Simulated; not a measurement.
# Zr2C(OH)2 MXene monolayer in a perpendicular field, part 2 of 2

Wanted: the out-of-plane response of the Zr2C(OH)2 MXene monolayer. A positive field points along +c.

Plane-wave DFT, PBE-D3(BJ), built-in PAW (set soft_1); PAW set soft_1 (the session's first sound run).

So far. Step 7 (Single point, field 0.2 V/Å): The dipole is 0.142 e·Å. Step 8 (Atoms held, field 0.3 V/Å): The dipole is 0.213 e·Å.

## (9) Response, atoms held (continued)

The induced electron density oscillates, so the rows of the table below give means over windows of 1 Å about each position, cut where the curve ends. Its maxima inside the range that stand out by 2 % of the span (Å: e/Å³ per V/Å): 7.4: 0.00242, 9.6: 1.6e-4, 10.5: 4.5e-4, 13.8: 0.00112, 15.1: 0.00107, 16.1: 0.00101. Its minima: 9.1: -0.00101, 10.1: -0.00107, 11.3: -0.00112, 14.7: -4.5e-4, 15.5: -1.6e-4, 17.7: -0.00242.

Electrons, planar mean, per unit field. Induced electron density against z; means over each step:

```
z (Å)  induced electron density (e/Å³ per V/Å)
    5                                   7.0e-4
    6                                  0.00151
    7                                  0.00229
    8                                  0.00193
    9                                  -4.0e-4
   10                                  -2.8e-4
   11                                  -4.4e-4
   12                                  -2.5e-4
   13                                   1.5e-4
   14                                   5.9e-4
   15                                   2.2e-4
   16                                   5.0e-4
   17                                 -0.00167
   18                                 -0.00234
   19                                 -0.00166
   20                                  -8.0e-4
   21                                  -3.8e-4
```

By hand: between -0.05 and 0.05 V/Å the dipole changes by 0.07084 e·Å, a slope of 0.7084 e·Å²/V. A perfect conductor of thickness t has p = ε₀AEt, so t = 180.95 × 0.7084 / 9.383 = 13.66 Å (e/ε₀ = 180.95 V·Å, A in Å²).

The induced dipole is that of a conductor 13.65 Å thick.

## (10) With spin-orbit coupling, k-mesh 12×12×1

This step: plane-wave DFT, PBE, fully relativistic PAW with spin-orbit coupling; PAW set soft_1.

Heavy atoms split their bands by spin-orbit coupling, so this run uses fully relativistic files and two-component states.

input.yaml reads:

```yaml
crystal:
  lattice:
    - [3.2915179069, 0.0, 0.0]
    - [-1.6457589534, 2.8505381244, 0.0]
    - [0.0, 0.0, 25.1522506998]
  atoms:
    - { symbol: H, position: [0.3333333333, 0.6666666667, 0.3578208609] }
    - { symbol: O, position: [0.3333333333, 0.6666666667, 0.3965114925] }
    - { symbol: Zr, position: [0.6666666667, 0.3333333333, 0.4506539504] }
    - { symbol: C, position: [0.0, 0.0, 0.5] }
    - { symbol: Zr, position: [0.3333333333, 0.6666666667, 0.5493460496] }
    - { symbol: O, position: [0.6666666667, 0.3333333333, 0.6034885075] }
    - { symbol: H, position: [0.6666666667, 0.3333333333, 0.6421791391] }
kpoints:
  mp_grid: { grid: [12, 12, 1] }
  band_path:
    path: [[0, 0, 0], [0.5, 0, 0], [0.33333333, 0.33333333, 0], [0, 0, 0]]
    npoints: 16
hamiltonian:
  xc: pbe
  pseudopotentials: { kind: paw_fr, paw: { folder: soft_1 } }
magnetization:
  noncollinear: true
  spin_orbit: true
scf:
  occupations: { method: fermi_dirac, width: 0.05 }
  convergence: { dr2_threshold: 1.0e-09 }
efield:
  axis: 3
  dipole_correction: true
  ramp_position: 0.97
  ramp_width: 0.06
  amplitude: 0
output:
  write_potential: true
  write_density: true
  volumetric_format: npy
```

Started as:

```sh
dft run input.yaml --threads 4 --pin off --max-ram 6144MiB --backend cpu --events-out ev --progress --plain --runs-dir out
```

Elapsed: 66 s, on 4 threads of Arm Neoverse V2, shared host; peak memory 1.5 GiB.

This step gave:

- energy at zero smearing: -9792.0386 eV
- work function, upper face: 2.066 eV
- dipole along the normal: -1.52e-5 e·Å

The electronic bands at the labelled points (eV, zero at the Fermi level):

```
  point  band 41  band 42  band 43  band 44  band 45  band 46  band 47  band 48
      Γ    -0.20    -0.20    -0.07    -0.07     0.22     0.22     0.27     0.27
halfway    -1.24    -1.24     0.71     0.71     0.81     0.81     1.41     1.41
      M    -2.22    -2.22     2.12     2.12     3.09     3.09     3.27     3.27
halfway    -0.97    -0.97     1.98     1.98     2.37     2.37     2.52     2.52
      K     0.80     0.80     1.18     1.18     1.22     1.22     2.92     2.92
halfway    -0.55    -0.55     0.03     0.03     1.14     1.14     1.29     1.29
      Γ    -0.20    -0.20    -0.07    -0.07     0.22     0.22     0.27     0.27
```

The work function of the upper face is 2.07 eV.

## (11) With spin-orbit coupling, k-mesh 12×12×1, field 0.1 V/Å

The same in a field along the normal.

input.yaml, as its differences from that of step 10:

```diff
@@ -15,5 +15,3 @@
   mp_grid: { grid: [12, 12, 1] }
-  band_path:
-    path: [[0, 0, 0], [0.5, 0, 0], [0.33333333, 0.33333333, 0], [0, 0, 0]]
-    npoints: 16
+  band_path: { path: [[0, 0, 0], [0.12, 0, 0]], npoints: 24 }
 hamiltonian:
@@ -30,5 +28,5 @@
   dipole_correction: true
-  ramp_position: 0.97
-  ramp_width: 0.06
-  amplitude: 0
+  ramp_position: 0.9209
+  ramp_width: 0.1582
+  amplitude: 0.1
 output:
```

Run time: 67 s. Hardware: 4 threads; peak memory 1.5 GiB.

This step gave:

| Property | Result |
| --- | --- |
| energy at zero smearing | -9792.0421 eV |
| dipole along the normal | 0.07077 e·Å |

The dipole is 0.0708 e·Å.

## (12) Varying the input

This step: plane-wave DFT, PBE-D3(BJ), built-in PAW.

An input spoilt on purpose, to show how the run answers: it repeats the earlier run at 0.05 V/Å with kpoints.mp_grid.kspacing to 0.3, and scf.max_iter set to 100.

input.yaml, the sections that differ from step 11:

```yaml
kpoints:
  mp_grid: { grid: [18, 18, 1], kspacing: 0.3 }
  band_path:
    path: [[0, 0, 0], [0.5, 0, 0], [0.33333333, 0.33333333, 0], [0, 0, 0]]
    npoints: 16
hamiltonian:
  xc: pbe
  dispersion: d3bj
  pseudopotentials: { kind: paw, paw: { folder: soft_1 } }
scf:
  occupations: { method: fermi_dirac, width: 0.05 }
  convergence: { dr2_threshold: 1.0e-10 }
  max_iter: 100
efield:
  axis: 3
  dipole_correction: true
  ramp_position: 0.97
  ramp_width: 0.06
  amplitude: 0.05
# crystal, output: as in step 11
# magnetization: removed
```

Elapsed: 0.04 s, on 4 threads; peak memory 0.06 GiB.

The run ended with an error.

The program's message: “Error: invalid value for `kpoints.mp_grid.kspacing`: mutually exclusive with `grid` — set one or the other”

The fault put into the input: a mesh and a spacing both set.

## (13) Varying the input

An input spoilt on purpose, to show how the run answers: it repeats the earlier run at 0.05 V/Å with kpoints.mp_grid.kspacing to 0.3, and scf.max_iter set to 60.

input.yaml, as its differences from that of step 12:

```diff
@@ -25,3 +25,3 @@
   convergence: { dr2_threshold: 1.0e-10 }
-  max_iter: 100
+  max_iter: 60
 efield:
```

The job ended after 0.04 s (4 threads; peak memory 0.061 GiB).

The run ended with an error.

The program's message: “Error: invalid value for `kpoints.mp_grid.kspacing`: mutually exclusive with `grid` — set one or the other”

The fault put into the input: a mesh and a spacing both set.

## (14) Summary of results

```yaml
gap_without_field: none
work_function_upper_face: 2.06 eV
equivalent_conductor_thickness_atoms_held: 13.7 Å
```

**Reading.** The induced dipole equals that of a perfect conductor 13.65 Å thick, while the outer atoms lie 7.15 Å apart. There is no gap over 0.03 eV, with or without the field. The main runs have no spin polarisation; a magnetic state could lie lower and would change these results. The field series itself is without spin-orbit coupling. In 5 runs of the series (0.1 V/Å, 0.2 V/Å, 0.3 V/Å and response) the program warns that electrons reach the sawtooth's ramp, which makes dipole and work function less sure. The MXene's terminations sit over the metal atoms of its far layer; the site over carbon or nitrogen, which some compounds prefer, was not run.

[Logs are printed without paths, hosts, clocks, repeated set-up lines and the standing remarks that a program may print on its own settings, such as how far it seeks lower states.]

[Hosts, paths, dates, database ids (printed as entryN), source tags and the programs' standing remarks are cut or masked in the printed files.]

[Maps of the electrostatic potential energy from the program leave out the sawtooth potential of an applied field or a dipole correction, so their vacuum need not be flat; planar profiles and work functions include it.]
